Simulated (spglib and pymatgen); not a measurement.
Total pair distribution g(r) of the ideal crystal, all pairs weighted alike, broadened by a Gaussian of σ = 0.08 Å:

(r (Å), g(r)): (2.4, 0.00); (2.5, 0.16); (2.6, 1.51); (2.7, 3.33); (2.8, 2.74); (2.9, 2.78); (3.0, 2.52); (3.1, 0.97); (3.2, 0.91); (3.3, 1.81); (3.4, 1.64); (3.5, 0.45); (3.6, 0.63); (3.7, 0.73); (3.8, 0.24); (3.9, 0.74); (4.0, 2.00); (4.1, 1.16); (4.2, 0.14); (4.3, 0.02); (4.4, 0.18); (4.5, 0.55); (4.6, 0.64); (4.7, 0.63); (4.8, 1.73); (4.9, 1.70); (5.0, 0.89); (5.1, 1.30); (5.2, 2.12); (5.3, 1.62); (5.4, 0.92); (5.5, 0.36); (5.6, 0.64); (5.7, 0.99); (5.8, 0.34); (5.9, 0.24); (6.0, 0.78)

**Question.** Which structure gives this pair distribution?
(A) YTiSi, P4/nmm, origin choice 1 (No. 129), a = b = 4.0180 Å, c = 7.6872 Å, α = β = γ = 90.00°
(B) Y(SiRh)2, I4/mmm (No. 139), a = b = 4.0413 Å, c = 9.9583 Å, α = β = γ = 90.00°
(C) Y2AlSi2, Immm (No. 71), a = 4.0900 Å, b = 5.6644 Å, c = 8.7638 Å, α = β = γ = 90.00°

**Answer.** A, YTiSi, P4/nmm, origin choice 1 (No. 129), a = b = 4.0180 Å, c = 7.6872 Å, α = β = γ = 90.00°

Other candidates: Y(SiRh)2, DFT-relaxed, Materials Project mp-3441; Y2AlSi2, DFT-relaxed, Materials Project mp-10527.

Structure: Materials Project mp-22179, relaxed with DFT. Worked out with spglib and pymatgen to 0.01 Å.
